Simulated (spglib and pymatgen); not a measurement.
```
KBa2Nb3O9
1.0
    5.83479     0.00000     0.00000
   -2.91739     5.05308     0.00000
    0.00000     0.00000     7.13864
K Ba Nb O
1 2 3 9
Direct
  0.00000   0.00000   0.00000
  0.66667   0.33333   0.32975
  0.33333   0.66667   0.67025
  0.00000   0.00000   0.50000
  0.66667   0.33333   0.83657
  0.33333   0.66667   0.16343
  0.66376   0.83188   0.33591
  0.33624   0.16812   0.66409
  0.16812   0.83188   0.33591
  0.83188   0.16812   0.66409
  0.16812   0.33624   0.33591
  0.83188   0.66376   0.66409
  0.00000   0.50000   0.00000
  0.50000   0.50000   0.00000
  0.50000   0.00000   0.00000
```

Question: Give the reciprocal lattice vectors (with 2π) and the volume of the Brillouin zone.

Answer: rows in 1/Å:
```
1.0768  0.6217  0.0000
0.0000  1.2434  0.0000
0.0000  0.0000  0.8802
```

Zone volume 1.179 Å⁻³.

Question: Reduce the Γ-centred 9×9×6 Monkhorst–Pack mesh by symmetry and time reversal: how many points are left?

Answer: 62 of 486.

Structure: Materials Project mp-1223493, relaxed with DFT. (spglib and pymatgen; tolerance 0.01 Å.)
